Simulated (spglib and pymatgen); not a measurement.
Simulated powder pattern, Cu Kα1, λ = 1.54056 Å (kinematic, ideal powder, no thermal factors, no anomalous dispersion; the 14 strongest lines at most, above 1 %, up to 2θ = 90°):

| 2θ (°) | I/Imax (%) |
|---|---|
| 31.14 | 100 |
| 31.19 | 25 |
| 31.21 | 25 |
| 44.51 | 17 |
| 44.71 | 33 |
| 55.35 | 10 |
| 55.36 | 10 |
| 55.47 | 20 |
| 55.50 | 21 |
| 64.92 | 19 |
| 65.10 | 4.6 |
| 73.61 | 8.6 |
| 73.90 | 7.7 |
| 82.29 | 4.6 |

Problem. Pick the candidate that matches the pattern.
A) SrNb2O4, Pbcm (No. 57), a = 5.1265 Å, b = 12.5816 Å, c = 5.9202 Å, α = β = γ = 90.00°
B) Sr4Ti3O10, I4/mmm (No. 139), a = b = 3.9107 Å, c = 28.1832 Å, α = β = γ = 90.00°
C) SrNbO3, Pnma (No. 62), a = 5.7302 Å, b = 8.1351 Å, c = 5.7267 Å, α = β = γ = 90.00°
D) SrNb4O6, P4/mmm (No. 123), a = b = 4.2159 Å, c = 16.4125 Å, α = β = γ = 90.00°

Solution. C, SrNbO3, Pnma (No. 62), a = 5.7302 Å, b = 8.1351 Å, c = 5.7267 Å, α = β = γ = 90.00°

Other candidates: Sr4Ti3O10, DFT-relaxed, Materials Project mp-31213; SrNb2O4, DFT-relaxed, Materials Project mp-768342; SrNb4O6, DFT-relaxed, Materials Project mp-617266.

Coordinates from mp-10339 of the Materials Project (computed, not measured). (spglib and pymatgen; tolerance 0.01 Å.)
